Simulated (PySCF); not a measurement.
Gas-phase reaction: 3 Sn(CH3)4 ⇌ 3 SnH4 + 2 CH4 + 2 C5H8 (cyclic)

Computed with PySCF (xtb for GFN2) and rigid-rotor harmonic-oscillator thermochemistry at 1 bar. † marks an energy on the PBE0/def2-TZVP geometry and frequencies; other levels use their own. MP2 freezes the core. All species are closed-shell singlets. B3LYP is the form with VWN-RPA correlation. Sn: scalar-relativistic def2 core potential, no spin-orbit coupling. MP2 isn't extrapolated to the basis-set limit; its ΔH°(298 K) is 340.8 kJ in def2-SVP and 508.4 kJ in def2-TZVPP. The harmonic model lacks anharmonicity and excited electronic states, which grow with temperature; levels with a mode under 35 cm⁻¹ are left out. Internal rotation in Sn(CH3)4 is treated as a harmonic vibration of one conformer, which makes the entropy rough.

ΔH° and ΔS° at 298 K: B3LYP/def2-TZVP† 356 kJ, 404 J/K; GFN2-xTB -284 kJ, 373 J/K; MP2/def2-SVP† 341 kJ, 404 J/K.

With the heat capacities included, give log10 K (1 bar) at 600, 800, 1000, 1800, 2500 K from B3LYP/def2-TZVP†, GFN2-xTB, MP2/def2-SVP†.


```
T (K)  B3LYP/def2-TZVP†  GFN2-xTB  MP2/def2-SVP†
-----  ----------------  --------  -------------
600               -10.8      43.4           -9.5
800                -3.7      36.6           -2.7
1000                0.4      32.3            1.3
1800                7.4      24.5            7.8
2500                9.5      21.4            9.8
```
